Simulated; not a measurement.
**By hand: formation energy of InP (distorted rock salt, Pnma) from the elements**

This concerns the formation energy of InP (distorted rock salt, Pnma) from the elements. Reaction: P (black phosphorus) + In (I4/mmm) → InP (distorted rock salt). Negative: the products are lower in energy. The value is per atom of the solid.

InP (distorted rock salt, Pnma), 8 atoms in the cell; this is a structure built by hand that this text hasn't matched to a measured one. Conventional cell: a = 10.933 Å, b = 3.876 Å, c = 3.858 Å, α = β = γ = 90.00°.

Method: PAW, neutral cells at 0 K with nuclei at rest, on structures from PBE+D3(BJ). The program runs with its default PAW set. Other levels take these structures. The lattices are those relaxed with PBE+D3(BJ), so at other levels the solids can be strained. A dispersion term (D3(BJ), or D4 for r2SCAN) was computed beside these levels and is taken off wherever the name lacks it. The PAW files were made for PBE and serve at the other functionals too. Space groups of crystals are read within 0.01 Å. Spin-orbit coupling is left out.

Total energies of the cells in eV, at zero smearing width. They compare only within one column; the weights balance every element.

| cell | atoms | weight | r2SCAN |
|---|---|---|---|
| InP (distorted rock salt) | 8 | +1 | -25484.73482 |
| P (black phosphorus) | 4 | −1 | -3036.47913 |
| In (I4/mmm) | 1 | −4 | -5611.81799 |

r2SCAN: (-25484.73482) − (-3036.47913) − 4 × (-5611.81799) = -0.984 eV; dividing by 8 atoms gives -0.12 eV/atom.

What follows from the r2SCAN value: A formula unit of InP has 2 atoms, so it forms with -0.1230 × 2 = -0.246 eV, or -23.7 kJ/mol at 96.485 kJ/mol per eV.
